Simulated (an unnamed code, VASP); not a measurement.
# GeH2: VASP beside the unnamed code

Aim: how closely do two programs agree when they are given the same cell, functional and k mesh? The cell is generated by rule, not measured, and may not be a known phase. The cell is taken from a series of runs on this material, whose earlier steps may have relaxed, scaled, displaced or heated it; both programs get it as it stands.

Calculated with the unnamed code; plane waves, with VASP 6.6.1 beside it; PBEsol.

The structure was built from a prototype and need not be the compound's stable phase.

## (1) Starting point

Symmetry: I-42d, No. 122, tetragonal system. The conventional cell has a = 6.104 Å, b = 6.104 Å, c = 6.500 Å, α = 90.00°, β = 90.00°, γ = 90.00°. Ge has 4 H at 1.89 to 1.93 Å nearest. Nearest to H lie 2 Ge at 1.89 to 1.93 Å. Farther neighbours are not listed.

Coordinates:

```cif
data_structure
_symmetry_space_group_name_H-M 'P 1'
_symmetry_Int_Tables_number 1
_cell_length_a 5.4030
_cell_length_b 5.4030
_cell_length_c 5.4030
_cell_angle_alpha 111.214
_cell_angle_beta 68.786
_cell_angle_gamma 73.961
_cell_volume 121.09
loop_
_atom_site_label
_atom_site_type_symbol
_atom_site_fract_x
_atom_site_fract_y
_atom_site_fract_z
_atom_site_occupancy
Ge1 Ge 0.99995 0.00000 0.00005 1
Ge2 Ge 0.50005 0.50000 0.99995 1
Ge3 Ge 0.25000 0.25005 0.50005 1
Ge4 Ge 0.75000 0.74995 0.49995 1
H5 H 0.98963 0.32181 0.30781 1
H6 H 0.51037 0.79744 0.31145 1
H7 H 0.01401 0.67819 0.68855 1
H8 H 0.48599 0.20256 0.69219 1
H9 H 0.57181 0.23599 0.18855 1
H10 H 0.04744 0.76401 0.19219 1
H11 H 0.92819 0.26037 0.80781 1
H12 H 0.45256 0.73963 0.81145 1
```

## (2) the unnamed code: single point, PBEsol, pair 1

The unnamed code runs on its default PAW (the set named soft_2) files.

A single point takes one fixed geometry, so differences don't come from the geometry; what else differs is listed under the comparison.

input.yaml reads:

```yaml
crystal:
  lattice:
    - [4.3161536403, 0.0, 3.2501309717]
    - [4.3161536403, 0.0, -3.2501309717]
    - [0.0, 4.3161536403, 3.2501309717]
  atoms:
    - { symbol: Ge, position: [-5.43421e-05, 0.0, 5.43421e-05] }
    - { symbol: Ge, position: [0.5000543421, 0.5, -5.43421e-05] }
    - { symbol: Ge, position: [0.25, 0.2500543421, 0.5000543421] }
    - { symbol: Ge, position: [0.75, 0.7499456579, 0.4999456579] }
    - { symbol: H, position: [-0.0103681147, 0.3218149943, 0.3078071608] }
    - { symbol: H, position: [0.5103681147, 0.7974390461, 0.3114468796] }
    - { symbol: H, position: [0.0140078335, 0.6781850057, 0.6885531204] }
    - { symbol: H, position: [0.4859921665, 0.2025609539, 0.6921928392] }
    - { symbol: H, position: [0.5718149943, 0.2359921665, 0.1885531204] }
    - { symbol: H, position: [0.0474390461, 0.7640078335, 0.1921928392] }
    - { symbol: H, position: [0.9281850057, 0.2603681147, 0.8078071608] }
    - { symbol: H, position: [0.4525609539, 0.7396318853, 0.8114468796] }
kpoints:
  mp_grid: { grid: [8, 8, 8] }
hamiltonian:
  xc: pbesol
scf:
  occupations: { method: methfessel_paxton, width: 0.15 }
output:
  forces: true
  stress: true
  eigenvalues: true
```

The run is started by

```bash
dft run input.yaml --threads 8 --pin off --max-ram 14336MiB --backend cpu --events-out ev --progress --plain --runs-dir out
```

Numbers of over 12 decimals in the logs are rounded to 6 here.

The program printed:

```text
Engine: dft, aarch64-unknown-linux-gnu
Pseudopotentials: kind: paw
Pseudopotential: Ge, paw, valence charge 14, recommended cutoff 420 eV (normal), Ge.paw
Pseudopotential: H, paw, valence charge 1, recommended cutoff 420 eV (normal), H.paw
Functional definition: PBEsol
  exchange = pbesol_x
  correlation = pbesol_c
Crystal: 12 atoms, lattice volume = 121.095 Å³
Basis set: ecut = 420 eV, 2323 PW (Γ), exchange–correlation on 80×80×80 points (8 copies of the dense FFT grid, shifted against one another)
Bands: 44, of which v1, the nominal top of the filled ones, is band 32 counted from 1 (31 counted from 0)
Symmetry: 8 space group operations
Space group: I-42d (ITA 122), of the structure as read, at distance tolerance 4.9e-5 Å
k-points: 59 of 512 (time reversal used)
Non-local potential: Ge, projectors of the file, l = 0: 2, l = 1: 2, l = 2: 3, l = 3: 1
Non-local potential: H, projectors of the file, l = 0: 2, l = 1: 1
PAW form: soft (Blöchl's): semilocal exchange-correlation on the pseudo side does not see the compensation charge
PAW frozen core: Ge, regenerated for the run's functional, and the local potential with it (the file was generated under x = pbe(κ = 0.804, μ = 0.219515), c = pbe(β = 0.066725))
PAW one-centre angular grid: Ge, 590 points (default); XC on 64 Gauss nodes
PAW one-centre angular grid: H, 110 points (default); XC on 64 Gauss nodes
Initial density: superposition of atomic densities (neutral atoms: chi_scale 0, normalization atom), corrected by the library's trained network
Initial wavefunctions: pseudopotential atomic-orbital guess
Functional: x = pbesol(κ = 0.804, μ = 0.123457), c = pbesol(β = 0.046)
SCF iter   1: F=—  HF=-17133.563595 eV  |F-HF|=—  |Δ(HF+E_count)|=         —  Δρ=7.89e-3  dr2=5.81e-2  ethr=1.77e-3  ⟨swp⟩=5.7  Hψ=9826  notcnv=0  defer=9
preconditioner: auto → Kerker (q_TF=auto, 2.453 Å⁻¹)  [metal: Δε(μ)=0.051 eV  Ē_g=21.866 eV  σ=0.150 eV  W_gap=0.28  n_scr=26 (ndim 8)  ℏωp=27.0 eV  f_vac=0.000  D(μ)=2.41/eV (n_scr^D=12)]
SCF iter   2: F=—  HF=-17133.548003 eV  |F-HF|=—  |Δ(HF+E_count)|=   1.56e-2  S|Δr|=    0.00e0  Δρ=4.18e-3  dr2=1.70e-2  ethr=9.08e-5  ⟨swp⟩=1.0  Hψ=3068  notcnv=0  defer=10
SCF iter   3: F=—  HF=-17133.542738 eV  |F-HF|=—  |Δ(HF+E_count)|=   5.26e-3  S|Δr|=    0.00e0  Δρ=8.29e-4  dr2=4.38e-4  ethr=2.66e-5  ⟨swp⟩=3.0  Hψ=4363  notcnv=0  defer=10
SCF iter   4: F=—  HF=-17133.542168 eV  |F-HF|=—  |Δ(HF+E_count)|=   5.70e-4  S|Δr|=    0.00e0  Δρ=4.17e-4  dr2=1.16e-4  ethr=6.85e-7  ⟨swp⟩=2.0  Hψ=4165  notcnv=0  defer=10
SCF iter   5: F=—  HF=-17133.542227 eV  |F-HF|=—  |Δ(HF+E_count)|=   5.91e-5  S|Δr|=    0.00e0  Δρ=1.78e-4  dr2=2.42e-5  ethr=1.81e-7  ⟨swp⟩=2.0  Hψ=4216  notcnv=0  defer=10
SCF iter   6: F=—  HF=-17133.542203 eV  |F-HF|=—  |Δ(HF+E_count)|=   2.40e-5  S|Δr|=    0.00e0  Δρ=7.40e-5  dr2=5.10e-6  ethr=3.79e-8  ⟨swp⟩=2.2  Hψ=3827  notcnv=0  defer=10
SCF iter   7: F=—  HF=-17133.542200 eV  |F-HF|=—  |Δ(HF+E_count)|=   3.13e-6  S|Δr|=    0.00e0  Δρ=9.12e-6  dr2=1.51e-7  ethr=7.97e-9  ⟨swp⟩=2.0  Hψ=4213  notcnv=0  defer=10
SCF iter   8: F=-17133.542200 eV  HF=-17133.542200 eV  |F-HF|=9.08e-9  |Δ(HF+E_count)|=   4.26e-8  S|Δr|=    0.00e0  Δρ=3.03e-6  dr2=9.98e-9  ethr=1.56e-10  ⟨swp⟩=8.4  Hψ=9981  notcnv=0
SCF 1 converged in 8 iterations: F = -17133.542200 eV  dr2 = 9.98e-9
  greatest PAW one-centre occupation: 0.998 electrons in one spin orbital (limit 2), on the Ge atom at site 1 (counted from 0), in its partial waves of l = 2
SCF converged after 8 iterations
Stability not checked: this state was not tested for a lower state beside it, because cold or Methfessel-Paxton smearing, or corrected tetrahedra, fill the levels in a way that the test cannot read (fill_not_monotonic; see scf.lower_state_search)
Free energy (F): -17133.542200 eV
Harris-Foulkes:  -17133.542200 eV  (|F-HF|=9.08e-9)
Internal energy: -17133.543333 eV  (E = F + TS)
E sigma→0 (E₀):  -17133.542483 eV
Entropy (-TS):   0.001133 eV (0.094 meV/atom)
Fermi energy:    7.177818 eV
--- Per-component energies (eV) ---
  E_band       = -691.996785
  E_kinetic    = 543.174485
  E_local      = -9843.555734  (includes V_loc(G=0)·N_el)
  E_nonlocal   = 1676.552451
  E_hartree    = 4253.062634
  E_xc         = -368.581198
  E_vxc        = -347.876565  (∫ρ·V_xc dr)
  E_paw        = -7903.091041  (= ΣΔE_a)
  E_vpaw       = -1226.401380  (= ΣTr[D̂ρ^β])
  E_aug_tail   = -0.006816  (compensation charges beyond the density's cutoff)
  E_ewald      = -5494.769859
  E_core_change = 3.671745  (= ΣΔE_core)
  E_smearing   = 0.001133  (= −TS)
  E_closure    = -0.000000  (closes the sum)
  Σ components = -17133.542200   (vs F -17133.542200, Δ=0.00e0)
--- Forces (eV/Å), atoms counted from 1 ---
  atom   1  Ge    -0.03354810     0.03354810     0.00000000
  atom   2  Ge     0.03354810    -0.03354810    -0.00000000
  atom   3  Ge     0.03354810     0.03354810    -0.00000000
  atom   4  Ge    -0.03354810    -0.03354810     0.00000000
  atom   5  H      0.02365401    -0.00985798    -0.13593475
  atom   6  H     -0.00985798     0.02365401     0.13593475
  atom   7  H      0.00985798    -0.02365401     0.13593475
  atom   8  H     -0.02365401     0.00985798    -0.13593475
  atom   9  H     -0.00985798    -0.02365401     0.13593475
  atom  10  H      0.02365401     0.00985798    -0.13593475
  atom  11  H     -0.02365401    -0.00985798    -0.13593475
  atom  12  H      0.00985798     0.02365401     0.13593475
  max |Σ_I F_I| component: 2.78e-17 eV/Å
--- Stress (GPa, compression-positive) ---
        0.059743       0.000000      -0.000000
        0.000000       0.059743       0.000000
       -0.000000       0.000000       0.654426
  P = ⅓ Tr σ = 0.2580 GPa (2.580 kbar)
--- Band table (eV; the first three rows and the last of 59) ---
  k-point 0: bands = [... 28 lower, 1.7641, 1.7737, 5.0844, 5.5106, 5.9049, 8.5542, 9.0296, 9.8831, ... 8 higher]
  k-point 1: bands = [... 28 lower, 2.6089, 2.6124, 5.0358, 5.7379, 5.9572, 8.6564, 9.1573, 9.3486, ... 8 higher]
  k-point 2: bands = [... 28 lower, 3.8281, 3.8355, 4.6563, 6.3459, 6.4176, 7.8418, 8.9523, 9.8220, ... 8 higher]
  k-point 58: bands = [... 28 lower, 3.0879, 3.0879, 7.4317, 7.4317, 9.5052, 9.5052, 10.4351, 10.4351, ... 8 higher]
```

Wall time 3.4 s (8 threads of Arm Neoverse V2, shared host).

The run ends at a pressure of 0.26 GPa, with forces up to 0.14 eV/Å.

## (3) VASP: single point, PBEsol, pair 1

The same cell, functional, mesh and smearing now go to VASP, with its own data sets.

Lines of VASP's logs that name or quote its potential files are left out.

INCAR reads:

```
SYSTEM = GeH2
PREC = Accurate
ENCUT = 500
EDIFF = 1E-06
NELM = 120
ISMEAR = 1
SIGMA = 0.15
LREAL = .FALSE.
ALGO = Normal
GGA = PS
NBANDS = 44
LORBIT = 11
LWAVE = .FALSE.
LCHARG = .FALSE.
ISIF = 2
LASPH = .TRUE.
GGA_COMPAT = .FALSE.
KPAR = 2
```

POSCAR reads:

```
GeH2
1.0
    4.3161536403      0.0000000000      3.2501309717
    4.3161536403      0.0000000000     -3.2501309717
    0.0000000000      4.3161536403      3.2501309717
Ge H
4 8
Direct
    0.9999456579      1.0000000000      0.0000543421
    0.5000543421      0.5000000000      0.9999456579
    0.2500000000      0.2500543421      0.5000543421
    0.7500000000      0.7499456579      0.4999456579
    0.9896318853      0.3218149943      0.3078071608
    0.5103681147      0.7974390461      0.3114468796
    0.0140078335      0.6781850057      0.6885531204
    0.4859921665      0.2025609539      0.6921928392
    0.5718149943      0.2359921665      0.1885531204
    0.0474390461      0.7640078335      0.1921928392
    0.9281850057      0.2603681147      0.8078071608
    0.4525609539      0.7396318853      0.8114468796
```

KPOINTS reads:

```
Automatic mesh
0
Gamma
8 8 8
0 0 0
```

Potentials, in the order of the species: Ge_d and H (PBE family, release 64).

The run is started by

```bash
mpirun -np 2 vasp_std
```

The program printed:

```text
[banner, memory and clock lines left out]
running    2 mpi-ranks, on    1 nodes
 distrk:  each k-point on    1 cores,    2 groups
 distr:  one band on    1 cores,    1 groups

 POSCAR found type information on POSCAR GeH
 POSCAR found :  2 types and      12 ions
|                                                                             |
|               ----> ADVICE to this user running VASP <----                  |
|                                                                             |
|     You enforced a specific xc type in the INCAR file but a different       |
|     [... a line on the potential file left out ...]
|     I HOPE YOU KNOW WHAT YOU ARE DOING!                                     |
|                                                                             |

 LDA part: xc-table for (Slater+PW92), standard interpolation
 POSCAR, INCAR and KPOINTS ok, starting setup
 FFT: planning ... GRIDC
 FFT: planning ... GRID_SOFT
 FFT: planning ... GRID
 WAVECAR not read
 entering main loop
       N       E                     dE             d eps       ncg     rms          rms(c)
DAV:   1     0.593016684295E+03    0.59302E+03   -0.28943E+04  6332   0.349E+03
DAV:   2     0.708402412879E+02   -0.52218E+03   -0.49460E+03  5192   0.828E+02
DAV:   3    -0.344234404147E+02   -0.10526E+03   -0.10176E+03  5696   0.200E+02
DAV:   4    -0.412083419473E+02   -0.67849E+01   -0.66879E+01  6224   0.561E+01
DAV:   5    -0.413645007127E+02   -0.15616E+00   -0.15587E+00  5932   0.976E+00    0.579E+00
DAV:   6    -0.406495683226E+02    0.71493E+00   -0.47782E-01  6832   0.530E+00    0.291E+00
DAV:   7    -0.404720241116E+02    0.17754E+00   -0.54258E-01  6572   0.324E+00    0.548E-01
DAV:   8    -0.404746821236E+02   -0.26580E-02   -0.68858E-02  6528   0.276E+00    0.213E-01
DAV:   9    -0.404733610265E+02    0.13211E-02   -0.61248E-03  6664   0.105E+00    0.942E-02
DAV:  10    -0.404733709320E+02   -0.99056E-05   -0.68653E-04  6228   0.173E-01    0.539E-02
DAV:  11    -0.404733770586E+02   -0.61266E-05   -0.24297E-04  6944   0.147E-01    0.249E-02
DAV:  12    -0.404733605184E+02    0.16540E-04   -0.37667E-05  6480   0.581E-02    0.824E-03
DAV:  13    -0.404733596013E+02    0.91704E-06   -0.48746E-06  4900   0.123E-02
   1 F= -.40473360E+02 E0= -.40473763E+02  d E =0.121102E-02
```

OUTCAR, selected parts (step 3):

```text
ion  position               nearest neighbor table
   1  1.000  0.000  0.000-   7 1.89   5 1.89
   2  0.500  0.500  1.000-   6 1.89   8 1.89
   3  0.250  0.250  0.500-   9 1.89  11 1.89
   4  0.750  0.750  0.500-  12 1.89  10 1.89
   5  0.990  0.322  0.308-   1 1.89
   6  0.510  0.797  0.311-   2 1.89
   7  0.014  0.678  0.689-   1 1.89
   8  0.486  0.203  0.692-   2 1.89
   9  0.572  0.236  0.189-   3 1.89
  10  0.047  0.764  0.192-   4 1.89
  11  0.928  0.260  0.808-   3 1.89
  12  0.453  0.740  0.811-   4 1.89

  LATTYP: Found a body centered tetragonal cell.
 ALAT       =     6.1039630154
 C/A-ratio  =     1.0649248573

 Subroutine GETGRP returns: Found  8 space group operations
 (whereof  2 operations were pure point group operations)

The static configuration has the point symmetry C_2 .
 The point group associated with its full space group is D_2d.

 Found     59 irreducible k-points:

   k-points           NKPTS =     59   k-points in BZ     NKDIM =     59   number of bands    NBANDS=     44

   dimension x,y,z NGX =    40 NGY =   40 NGZ =   40
   dimension x,y,z NGXF=    80 NGYF=   80 NGZF=   80

   ENCUT  =  500.0 eV  36.75 Ry    6.06 a.u.   9.85  9.85  9.85*2*pi/ulx,y,z

   NELECT =      64.0000    total number of electrons

 k-points in reciprocal lattice and weights: Automatic mesh
   0.00000000  0.00000000  0.00000000       0.002
   0.12500000 -0.00000000  0.00000000       0.016
   0.25000000 -0.00000000  0.00000000       0.016
   0.37500000  0.00000000  0.00000000       0.016
   0.50000000 -0.00000000  0.00000000       0.008
   0.12500000  0.12500000  0.00000000       0.008
   0.25000000  0.12500000  0.00000000       0.031
   0.37500000  0.12500000  0.00000000       0.031
   0.50000000  0.12500000  0.00000000       0.031
[...]
0.37500000 -0.37500000  0.37500000       0.004
   0.50000000  0.50000000  0.50000000       0.002

 average (electrostatic) potential at core
       1 -75.1878       2 -75.1878       3 -75.1878       4 -75.1878       5 -32.7493
       6 -32.7493       7 -32.7493       8 -32.7493       9 -32.7493      10 -32.7493
      11 -32.7493      12 -32.7493

 E-fermi :   4.3264

 k-point     1 :       0.0000    0.0000    0.0000
  band No.  band energies     occupation
    ...
     29      -1.0879      2.00000
     30      -1.0781      2.00000
     31       2.2340      2.00000
     32       2.6585      2.00000
     33       3.0538      2.00000
     34       5.7016     -0.00000
     35       6.1824     -0.00000
     36       7.0313     -0.00000
     37       7.0313     -0.00000
     38       9.3962      0.00000
    ...

 k-point     2 :       0.1250   -0.0000    0.0000
  band No.  band energies     occupation
    ...
     29      -1.0233      2.00000
     30      -0.3398      2.00000
     31       1.9479      2.00000
     32       2.9939      2.00000
     33       3.1958      2.00000
     34       5.7865     -0.00000
     35       6.3997     -0.00000
     36       6.8620     -0.00000
     37       7.0939     -0.00000
     38       8.4761      0.00000
    ...

 k-point     3 :       0.2500   -0.0000    0.0000
  band No.  band energies     occupation
    ...
     29      -0.0555      2.00000
     30       0.4962      2.00000
     31       1.0344      2.00000
     32       3.7378      2.00000
     33       4.3355      0.89753
     34       4.8349     -0.00002
     35       6.6769     -0.00000
     36       7.0020     -0.00000
     37       7.2024     -0.00000
     38       7.8863      0.00000
    ...

  Total       -0.1541304     -0.1541304      0.3088999      0.0000000     -0.0000000      0.0000000
  in kB       -2.0392676     -2.0392676      4.0869915      0.0000000     -0.0000000      0.0000000
  external PRESSURE =       0.0028187 kB  Pullay stress =       0.0000000 kB

  energy-cutoff  :      500.00
  volume of cell :      121.09
      direct lattice vectors                 reciprocal lattice vectors
     4.316153640  0.000000000  3.250130972     0.115843884 -0.115843884  0.153839954
     4.316153640  0.000000000 -3.250130972     0.115843884  0.115843884 -0.153839954
     0.000000000  4.316153640  3.250130972     0.000000000  0.231687767  0.000000000

 POSITION                                       TOTAL-FORCE (eV/Angst)
 -----------------------------------------------------------------------------------
      4.31592      0.00023      3.25013        -0.033343      0.033343      0.000000
      4.31639      4.31592      3.25013         0.033343     -0.033343      0.000000
      2.15831      2.15831      1.62507         0.033343      0.033343      0.000000
      6.47400      2.15784      1.62507        -0.033343     -0.033343      0.000000
      5.66041      1.32854      3.17091         0.023100     -0.010969     -0.135032
      5.64470      1.34425      0.07923        -0.010969      0.023100      0.135032
      2.98761      2.97190      0.07923         0.010969     -0.023100      0.135032
      2.97190      2.98761      3.17091        -0.023100      0.010969     -0.135032
      3.48662      0.81382      1.70429        -0.010969     -0.023100      0.135032
      3.50233      0.82953     -1.70429         0.023100      0.010969     -0.135032
      5.12998      3.48662      4.79597        -0.023100     -0.010969     -0.135032
      5.14569      3.50233      1.70429         0.010969      0.023100      0.135032
 -----------------------------------------------------------------------------------
    total drift:                               -0.000000      0.000000     -0.000000

  FREE ENERGIE OF THE ION-ELECTRON SYSTEM (eV)
  ---------------------------------------------------
  free  energy   TOTEN  =       -40.4733596013 eV

  energy  without entropy=      -40.4745706187  energy(sigma->0) =      -40.47376327

 total charge
# of ion       s       p       d       tot
------------------------------------------
    1        1.286   0.893  10.047  12.226
    2        1.286   0.893  10.047  12.226
    3        1.286   0.893  10.047  12.226
    4        1.286   0.893  10.047  12.226
    5        0.483   0.015   0.000   0.498
    6        0.483   0.015   0.000   0.498
    7        0.483   0.015   0.000   0.498
    8        0.483   0.015   0.000   0.498
    9        0.483   0.015   0.000   0.498
   10        0.483   0.015   0.000   0.498
   11        0.483   0.015   0.000   0.498
   12        0.483   0.015   0.000   0.498
--------------------------------------------------
tot          9.005   3.692  40.189  52.886

[... 3 further parts left out ...]
```

The run ends at a pressure of 0.00 GPa, with forces up to 0.14 eV/Å.

## (4) Differences

Known differences besides the potentials themselves: the cutoff is 420 eV in the unnamed code and 500 eV in VASP; the unnamed code makes its cores anew for this functional, VASP keeps those of its PBE data sets. Total energies have different zeros and are not compared.

Both answers:

| quantity | unnamed code | VASP | difference |
| --- | --- | --- | --- |
| pressure (GPa) | 0.26 | 0.00 | +0.26 |

Forces on 7 of the 12 atoms, those with the largest forces and the largest differences (eV/Å; atoms numbered as in POSCAR):

| atom | unnamed code x, y, z | VASP x, y, z |
| --- | --- | --- |
| H5 | 0.024, -0.010, -0.136 | 0.023, -0.011, -0.135 |
| H6 | -0.010, 0.024, 0.136 | -0.011, 0.023, 0.135 |
| H8 | -0.024, 0.010, -0.136 | -0.023, 0.011, -0.135 |
| H9 | -0.010, -0.024, 0.136 | -0.011, -0.023, 0.135 |
| H10 | 0.024, 0.010, -0.136 | 0.023, 0.011, -0.135 |
| H11 | -0.024, -0.010, -0.136 | -0.023, -0.011, -0.135 |
| H12 | 0.010, 0.024, 0.136 | 0.011, 0.023, 0.135 |

The forces differ by 0.7 meV/Å r.m.s., which is 1.1 % of the r.m.s. force of 0.067 eV/Å (both taken over all components).

[end of part 1 of 2]

[Lines on the potential files, build, host, timing and source positions are cut from VASP's logs without a mark.]

[Logs are printed without paths, hosts, clocks, repeated set-up lines and the standing remarks that a program may print on its own settings, such as how far it seeks lower states.]

[Hosts, paths, dates, database ids (printed as entryN), source tags and the programs' standing remarks are cut or masked in the printed files.]

[VASP runs that did not converge can be left out without a line of their own.]
